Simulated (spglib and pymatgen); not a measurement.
LuAlB4 in Pbam

Space group Pbam (No. 55); a = 5.884 Å, b = 11.406 Å, c = 3.493 Å, α = β = γ = 90.00°

```csv
atom,site,symmetry,x,y,z
Lu,4g,..m,0.1297,0.1502,0.0000
Al,4g,..m,0.1381,0.4100,0.0000
B,4h,..m,0.4746,0.1932,0.5000
B,4h,..m,0.3855,0.0476,0.5000
B,4h,..m,0.2912,0.3127,0.5000
B,4h,..m,0.3674,0.4694,0.5000
```

Q: Generate every atomic position in the conventional cell.

A: 24 atoms, in fractional coordinates:

```
atom       x       y       z
----  ------  ------  ------
Lu    0.1297  0.1502  0.0000
Lu    0.3703  0.6502  0.0000
Lu    0.6297  0.3498  0.0000
Lu    0.8703  0.8498  0.0000
Al    0.1381  0.4100  0.0000
Al    0.3619  0.9100  0.0000
Al    0.6381  0.0900  0.0000
Al    0.8619  0.5900  0.0000
B     0.0254  0.6932  0.5000
B     0.4746  0.1932  0.5000
B     0.5254  0.8068  0.5000
B     0.9746  0.3068  0.5000
B     0.1145  0.5476  0.5000
B     0.3855  0.0476  0.5000
B     0.6145  0.9524  0.5000
B     0.8855  0.4524  0.5000
B     0.2088  0.8127  0.5000
B     0.2912  0.3127  0.5000
B     0.7088  0.6873  0.5000
B     0.7912  0.1873  0.5000
B     0.1326  0.9694  0.5000
B     0.3674  0.4694  0.5000
B     0.6326  0.5306  0.5000
B     0.8674  0.0306  0.5000
```

The structure is the DFT-relaxed one (GGA, GGA+U or r2SCAN) of Materials Project entry mp-8631. Worked out with spglib and pymatgen to 0.01 Å.
